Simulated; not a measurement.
Input for the program: R-CCSD(T)/cc-pVDZ on C4H8 (SMILES C=CCC), a point of a torsion scan.

Input for the program:
```yaml
crystal:
  periodic: [false, false, false]
  atoms:
    - {symbol: C, position_ang: [0.99776836, 1.70225346, -0.92138599]}
    - {symbol: C, position_ang: [0.70634801, 0.50345731, -0.45366907]}
    - {symbol: C, position_ang: [-0.09031754, 0.25356138, 0.78856522]}
    - {symbol: C, position_ang: [-1.53834775, -0.09382800, 0.43704252]}
    - {symbol: H, position_ang: [0.71203499, 2.59894651, -0.39526696]}
    - {symbol: H, position_ang: [1.54624988, 1.84315006, -1.83733470]}
    - {symbol: H, position_ang: [0.99635223, -0.38105701, -1.00652540]}
    - {symbol: H, position_ang: [0.35222409, -0.57196843, 1.35079807]}
    - {symbol: H, position_ang: [-0.07931210, 1.14460862, 1.41965862]}
    - {symbol: H, position_ang: [-2.11349893, -0.28554768, 1.34015379]}
    - {symbol: H, position_ang: [-1.57606995, -0.98093598, -0.19189197]}
    - {symbol: H, position_ang: [-2.00115165, 0.72889589, -0.10306099]}
basis:
  gaussian:
    orbitals: cc-pVDZ
magnetization: {spin_polarized: false}
correlation: {method: ccsd_t, electrons: outside_noble_gas}
scf: {lower_state_search: off}
```

It printed:

```
WARN dft: RAYON_NUM_THREADS=2 ignored (pool sized by the plan → 2); use --threads N
Functional definition: HF
these checks for a lower state are left out or cut short: stability, starts, cluster_reference, orbital_swaps, neighbouring_geometries, increment
integrals: 0.11 GiB planned
868 factors; integrals over basis functions are off by at most 1.0e-3 eV
mean field: 0.19 GiB planned
mean field evaluation 1: about -4245.6850 eV, gradient 2.9e1 eV
mean field evaluation 2: about -4245.6867 eV, gradient 2.9e1 eV
mean field evaluation 4: about -4248.1630 eV, gradient 2.9e0 eV
mean field evaluation 8: about -4248.1918 eV, gradient 2.6e-2 eV
mean field -4248.19182623 eV, -156.1181700863 hartree, gradient 1.0e-5 eV, S^2 0.000000; 0 other end points of the search recorded, 0 dependent functions left out
4 core orbitals not correlated
reference -4248.19182623 eV, -156.1181700863 hartree; 12, 12 occupied and 80, 80 virtual orbitals, 868 factors
second order -15.23164549 eV of doubles, -0.00000000 eV of singles
coupled cluster: 0.36 GiB planned
cycle   1  -16.19611642 eV  change   -9.6e-1 eV  update   8.0e-2
cycle   2  -16.65268952 eV  change   -4.6e-1 eV  update   2.6e-2
cycle   3  -16.71645242 eV  change   -6.4e-2 eV  update   9.3e-3
cycle   4  -16.71828161 eV  change   -1.8e-3 eV  update   3.0e-3
cycle   5  -16.71892822 eV  change   -6.5e-4 eV  update   8.3e-4
cycle   6  -16.71884199 eV  change    8.6e-5 eV  update   2.5e-4
cycle   7  -16.71882046 eV  change    2.2e-5 eV  update   6.0e-5
cycle   8  -16.71882625 eV  change   -5.8e-6 eV  update   2.3e-5
perturbative correction -0.52845289 eV, -0.0194202855 hartree
Total energy: -4265.43910537 eV, -156.7519959040 hartree
Checks for a lower state left out: stability, starts, cluster_reference, orbital_swaps, neighbouring_geometries, increment
```

Self-consistency was reached.

Cost: very roughly 8 core-seconds.
